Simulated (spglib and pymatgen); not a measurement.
ZnPt(CN)4 in P4₂/mcm

```cif
data_C8N8Pt2Zn2
_chemical_formula_sum 'Zn2 Pt2 C8 N8'
_space_group_name_H-M_alt 'P42/mcm'
_space_group_IT_number 132
_space_group_name_Hall '-P 4c 2c'
_cell_length_a 5.48996
_cell_length_b 5.48996
_cell_length_c 13.35932
_cell_angle_alpha 90.000
_cell_angle_beta 90.000
_cell_angle_gamma 90.000
loop_
_atom_site_label
_atom_site_type_symbol
_atom_site_symmetry_multiplicity
_atom_site_Wyckoff_symbol
_atom_site_fract_x
_atom_site_fract_y
_atom_site_fract_z
_atom_site_occupancy
Zn1 Zn 2 d 0.50000 0.50000 0.25000 1
Pt1 Pt 2 a 0.00000 0.00000 0.00000 1
C1 C 8 o 0.18582 0.18582 0.10199 1
N1 N 8 o 0.29906 0.29906 0.15966 1
```

Question: Decompose the zone-centre vibrations into irreducible representations and say which are IR or Raman active.

Answer: Point group 4/mmm, 20 atoms in the primitive cell, 60 modes. Γ = 4A1g + 2A2g + 2B1g + 5B2g + 7Eg + 2A1u + 6A2u + 5B1u + 2B2u + 9Eu. Acoustic: A2u + Eu. IR active: 5A2u + 8Eu. Raman active: 4A1g + 2B1g + 5B2g + 7Eg. Silent: 2A2g + 2A1u + 5B1u + 2B2u. (Labels as in phonopy's character tables, standard setting.)

Question: Can this crystal be polar, piezoelectric or chiral, and how many independent tensor components has it?

Answer: 
* **Point group**: 4/mmm
* **Centre of inversion**: yes
* **Chiral (Sohncke) group**: no
* **Spontaneous polarisation**: forbidden
* **Dielectric tensor**: 2 independent; non-zero ε11, ε22, ε33
* **Piezoelectric tensor**: all zero
* **Elastic tensor**: 6 independent; non-zero C11, C12, C13, C22, C23, C33, C44, C55, C66

(Cartesian frame: a along x, b in the xy plane; Voigt indices.)

Coordinates from mp-1189491 of the Materials Project (computed, not measured). (spglib and pymatgen; tolerance 0.01 Å.)
